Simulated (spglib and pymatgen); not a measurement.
## Sc₂Fe₃Ru: a form to analyse

Space group P6₃/mmc (No. 194); a = b = 4.936 Å, c = 8.351 Å, α = β = 90.00°, γ = 120.00°

| atom | site | symmetry | x | y | z |
|---|---|---|---|---|---|
| Sc | 4f | 3m. | 0.3333 | 0.6667 | 0.0633 |
| Fe | 6h | mm2 | 0.3443 | 0.1721 | 0.2500 |
| Ru | 2a | -3m. | 0.0000 | 0.0000 | 0.0000 |

Question: Which reflections appear in the electron diffraction pattern down [211]?

Answer: one of each Friedel pair, out to 0.88 1/Å (kinematic intensities, thin crystal, no double diffraction; above 0.5 % of the strongest):

```csv
hkl,g (1/Å),d (Å),I (%)
1 -1 -1,0.263,3.805,0.9
0 1 -1,0.263,3.805,0.9
1 0 -2,0.335,2.987,1.9
1 -2 0,0.405,2.468,61
2 -2 -2,0.526,1.902,35
0 2 -2,0.526,1.902,35
3 -2 -4,0.783,1.278,14
1 2 -4,0.783,1.278,14
2 -4 0,0.810,1.234,100
3 -1 -5,0.861,1.161,1.0
2 1 -5,0.861,1.161,1.0
3 -4 -2,0.877,1.140,0.6
1 -4 2,0.877,1.140,0.6
```

Structure: Materials Project mp-1219434, relaxed with DFT. Worked out with spglib and pymatgen to 0.01 Å.
